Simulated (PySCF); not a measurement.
Gas-phase reaction: SiCl2F2 + 3 H2 + 3 Si ⇌ 2 SiHF + 2 SiH2Cl

Energies from PySCF, thermal terms from the rigid-rotor harmonic-oscillator model, ideal gas at 1 bar. † marks an energy on the PBE0/def2-TZVP geometry and frequencies; other levels use their own. MP2 freezes the core. 6-31G* has spherical d functions here. Open shells (unrestricted): Si (multiplicity 3, electronic degeneracy 9), SiH2Cl (multiplicity 2); the rest are closed-shell singlets. Spin-orbit splitting is ignored; it lowers the true energy and changes the entropy of Si. B3LYP is the form with VWN-RPA correlation. SiHF, SiH2Cl: computed as isolated molecules; such fragments, hydroxides, amides, oligomers or adducts are transient or little studied in the gas. MP2 isn't extrapolated to the basis-set limit; its ΔH°(298 K) is -416.6 kJ in def2-SVP and -448.4 kJ in def2-TZVPP. The harmonic model lacks anharmonicity and excited electronic states, which grow with temperature; levels with a mode under 35 cm⁻¹ are left out.

| level | ΔE electronic, kJ | ΔH°(298 K), kJ | ΔS°(298 K), J/K | ΔG°(2000 K), kJ |
|---|---|---|---|---|
| B3LYP/6-31G* | -472 | -465 | -217 | 35 |
| B3LYP/def2-TZVP† | -513 | -507 | -218 | -6 |
| MP2/def2-TZVPP† | -455 | -448 | -218 | 52 |
| PBE/def2-TZVP† | -529 | -523 | -218 | -23 |
| PBE0/def2-SVP† | -518 | -511 | -218 | -11 |
| LDA/def2-TZVP† | -629 | -623 | -218 | -123 |
| ωB97X-V/def2-TZVP† | -537 | -530 | -218 | -30 |
ΔH° is lowest at LDA/def2-TZVP† and highest at MP2/def2-TZVPP†. No reference value is set beside these.
